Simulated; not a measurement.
PBE against PBE0 for Al(Me)2(OH2). Each level is taken at its own relaxed geometries (where no basis is named, def2-TZVP; DFT functionals carry a dispersion term only where D3 is named).

The structure compared is the lowest at PBE0 among those that both levels reach and that pass the checks made (modes over 15 cm⁻¹, clear bonding, no singlet with degenerate open orbitals and, where defined, T1 under 0.022 for singlets or 0.03 for open shells and <S²> within 0.1 of the pure value). Its geometry at PBE0:

```xyz
12

Al     0.2966     0.7601     0.5012
C      1.6150     0.0778    -0.8206
H      1.2426    -0.8044    -1.3586
H      2.5366    -0.2299    -0.3152
H      1.9091     0.8280    -1.5623
C     -0.7178    -0.5815     1.5603
H     -1.0222    -1.4442     0.9522
H     -1.6141    -0.1677     2.0343
H     -0.0966    -0.9748     2.3720
O     -1.2167     1.0948    -0.8879
H     -0.9327     0.8746    -1.7829
H     -2.0001     0.5673    -0.6924
```
Charge 0, spin multiplicity 2.

| quantity | PBE | r2SCAN | PBE0 | PBE − PBE0 |
|---|---|---|---|---|
| mean C–Al bond of the doublet (Å) | 2.000 | 1.987 | 1.988 | +0.012 |
| mean C–H bond of the doublet (Å) | 1.103 | 1.097 | 1.096 | +0.007 |
| mean O–Al bond of the doublet (Å) | 2.115 | 2.072 | 2.081 | +0.034 |
| mean O–H bond of the doublet (Å) | 0.977 | 0.968 | 0.964 | +0.012 |
| highest mode of the doublet (cm⁻¹) | 3710 | 3823 | 3889 | -180 |
| harmonic zero-point energy of the doublet (kcal/mol) | 57.47 | 59.06 | 59.45 | -1.98 |

Open shells are unrestricted. Only some starts were tried; other isomers or loose complexes may lie lower. Multiplicity 4 is left out (loose pieces at PBE0). Modes are matched by rank, not by symmetry. The multiplicity alone is fixed; the levels may sit in different spatial states. 

PBE0 is itself an approximate functional, so these are differences between two approximations. Differences are taken before rounding.
Like structures have the same bonds, angles within 12° and torsions within 30°; open shells and d-metal species must also agree within 0.045 Å and 12 % in the top mode, and such a diatomic may not be both longer by over 0.015 Å and stiffer by over 3 % at one level, to screen out the grossest mismatches of electronic state.
Bonds are judged by distance (1.2 times the sum of covalent radii, 1.32 for bridging hydrogen, 1.5 where pieces are held stiffly; atoms across a flat four-ring of two O, N, S or halogen bridges, and doubly bridged s-block atoms, are not joined).
